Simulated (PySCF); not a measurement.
C2H6As, SMILES C[As]C, multiplicity 2.

Coordinates come from a B3LYP-D3(BJ)/def2-SVP optimisation. The isomer is the one that the SMILES or the coordinates give; other isomers of the formula were not compared.

Calculation: B3LYP-D3(BJ)/def2-SVP (PySCF).

Frequencies are harmonic and unscaled.

| mode | ν (cm⁻¹) | IR (km/mol) | moving atoms (share of kinetic energy) |
|---|---|---|---|
| 1 | 119 | 0.0 | H 98 % |
| 2 | 146 | 0.1 | H 94 % |
| 3 | 220 | 0.4 | C 52 %, H 35 %, As 13 % |
| 4 | 569 | 8.4 | C 70 %, H 16 %, As 14 % |
| 5 | 573 | 21.3 | C 66 %, As 18 %, H 16 % |
| 6 | 749 | 2.8 | H 85 %, C 13 % |
| 7 | 761 | 0.0 | H 86 %, C 14 % |
| 8 | 777 | 1.8 | H 86 %, C 14 % |
| 9 | 906 | 24.6 | H 76 %, C 22 % |
| 10 | 1250 | 0.4 | H 83 %, C 17 % |
| 11 | 1268 | 1.7 | H 84 %, C 16 % |
| 12 | 1426 | 6.9 | H 95 % |
| 13 | 1428 | 0.0 | H 95 % |
| 14 | 1438 | 2.1 | H 96 % |
| 15 | 1442 | 15.7 | H 95 % |
| 16 | 3022 | 11.7 | H 97 % |
| 17 | 3023 | 10.9 | H 97 % |
| 18 | 3113 | 16.8 | H 91 %, C 9 % |
| 19 | 3113 | 0.0 | H 90 %, C 10 % |
| 20 | 3140 | 4.2 | H 90 %, C 10 % |
| 21 | 3140 | 10.1 | H 90 %, C 10 % |
